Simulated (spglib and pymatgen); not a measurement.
Space group Cmcm (No. 63); a = 3.9331 Å, b = 13.9136 Å, c = 16.4334 Å, α = 90.00°, β = 90.00°, γ = 90.00°

| atom | site | symmetry | x | y | z |
|---|---|---|---|---|---|
| Rb | 4c | m2m | 0.0000 | 0.4345 | 0.2500 |
| Er | 8f | m.. | 0.0000 | 0.6921 | 0.0929 |
| Cu | 8f | m.. | 0.0000 | 0.0840 | 0.5366 |
| Cu | 4c | m2m | 0.0000 | 0.1547 | 0.2500 |
| S | 8f | m.. | 0.0000 | 0.3317 | 0.0694 |
| S | 4c | m2m | 0.0000 | 0.7382 | 0.2500 |
| S | 8f | m.. | 0.0000 | 0.0619 | 0.1133 |

Problem. Which lines does a powder of this crystal give with neutron radiation (λ = 1.5401 Å)?

Solution. Simulated powder pattern, neutron, λ = 1.5401 Å (kinematic, ideal powder, no thermal factors, coherent scattering alone; the 30 strongest lines at most, above 1 %, up to 2θ = 90°):

```csv
2θ (°),d (Å),I/Imax (%),hkl
25.89,3.438,28,(112)
26.16,3.403,40,(041)
28.64,3.114,69,(113)
30.25,2.951,38,(131)
31.72,2.818,53,(132)
32.66,2.739,50,(006)
37.07,2.423,57,(134)
37.61,2.389,41,(045)
39.63,2.272,48,(150)
40.51,2.224,41,(027)
41.18,2.190,55,(152)
42.27,2.135,23,(063)
46.10,1.967,72,(200)
49.23,1.849,100,(137)
52.56,1.739,20,(080)
52.73,1.734,42,(172)
53.78,1.703,22,(241)
57.64,1.597,37,(206)
60.95,1.518,36,(245)
62.29,1.489,22,(176)
63.02,1.473,39,(227)
64.32,1.447,24,(263)
64.59,1.441,21,(1 3 10)
67.20,1.392,25,(193)
72.47,1.303,25,(280)
73.45,1.288,22,(1 1 12)
74.49,1.272,20,(179)
81.99,1.174,31,(352)+(0 0 14)
86.38,1.125,19,(2 10 2)
87.72,1.111,46,(337)
```

Structure: Materials Project mp-17344, relaxed with DFT. Worked out with spglib and pymatgen to 0.01 Å.
